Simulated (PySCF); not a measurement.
Gas-phase reaction: GeBr2 + 2 H2O + H2O2 = Ge(OH)4 + 2 HBr

Computed with PySCF (xtb for GFN2) and rigid-rotor harmonic-oscillator thermochemistry at 1 bar. S°(298 K) at PBE0/def2-TZVP differs from the NASA 1993 table for H2O2 (-8 J/mol/K); whether the harmonic model or the table's entry is off was not settled. † marks an energy on the PBE0/def2-TZVP geometry and frequencies; other levels use their own. CCSD(T) freezes the core. 6-31G* has spherical d functions here. All species are closed-shell singlets. B3LYP is the form with VWN-RPA correlation. Br, Ge: all electrons, no relativistic terms. No R ln 2 is added for the mirror-image form of H2O2. Ge(OH)4: computed as isolated molecules; such fragments, hydroxides, amides, oligomers or adducts are transient or little studied in the gas. CCSD(T) isn't extrapolated to the basis-set limit; its ΔH°(298 K) is -422.3 kJ in def2-SVP and -428.4 kJ in def2-TZVPP. The harmonic model lacks anharmonicity and excited electronic states, which grow with temperature; levels with a mode under 35 cm⁻¹ are left out. Internal rotation in H2O2, Ge(OH)4 is treated as a harmonic vibration of one conformer, which makes the entropy rough. Soft modes under 120 cm⁻¹ make the harmonic entropy rough for GeBr2. Warning, point group unlike the PBE0 one: H2O2 (GFN2-xTB).

ΔH° and ΔS° at 298 K: B3LYP/6-31G* -341 kJ, -176 J/K; B3LYP/def2-TZVP† -360 kJ, -173 J/K; CCSD(T)/def2-SVP† -422 kJ, -173 J/K; GFN2-xTB -221 kJ, -171 J/K.

Question: With the heat capacities included, give log10 K (1 bar) at 1000, 1200, 1400, 1600, 2000 K from B3LYP/6-31G*, B3LYP/def2-TZVP†, CCSD(T)/def2-SVP†, GFN2-xTB.

Answer: 
```
T (K)  B3LYP/6-31G*  B3LYP/def2-TZVP†  CCSD(T)/def2-SVP†  GFN2-xTB
-----  ------------  ----------------  -----------------  --------
1000            9.3              10.4               13.7       3.4
1200            6.5               7.5               10.2       1.7
1400            4.6               5.4                7.8       0.6
1600            3.2               3.9                6.0      -0.3
2000            1.2               1.9                3.5      -1.4
```
